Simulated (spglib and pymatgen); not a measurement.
```cif
data_F24K8Na4Ni4
_chemical_formula_sum 'K8 Na4 Ni4 F24'
_space_group_name_H-M_alt 'Fm-3m'
_space_group_IT_number 225
_space_group_name_Hall '-F 4 2 3'
_cell_length_a 8.34324
_cell_length_b 8.34324
_cell_length_c 8.34324
_cell_angle_alpha 90.000
_cell_angle_beta 90.000
_cell_angle_gamma 90.000
loop_
_atom_site_label
_atom_site_type_symbol
_atom_site_symmetry_multiplicity
_atom_site_Wyckoff_symbol
_atom_site_fract_x
_atom_site_fract_y
_atom_site_fract_z
_atom_site_occupancy
K1 K 8 c 0.25000 0.25000 0.25000 1
Na1 Na 4 b 0.50000 0.50000 0.50000 1
Ni1 Ni 4 a 0.00000 0.00000 0.00000 1
F1 F 24 e 0.00000 0.00000 0.22966 1
```

Problem. Do the factor-group analysis of the Γ-point phonons.

Solution. Point group m-3m, 10 atoms in the primitive cell, 30 modes. Γ = A1g + Eg + T1g + 2T2g + 5T1u + T2u. Acoustic: T1u. IR active: 4T1u. Raman active: A1g + Eg + 2T2g. Silent: T1g + T2u. (Labels as in phonopy's character tables, standard setting.)

The structure is the DFT-relaxed one (GGA, GGA+U or r2SCAN) of Materials Project entry mp-556757. (spglib and pymatgen; tolerance 0.01 Å.)
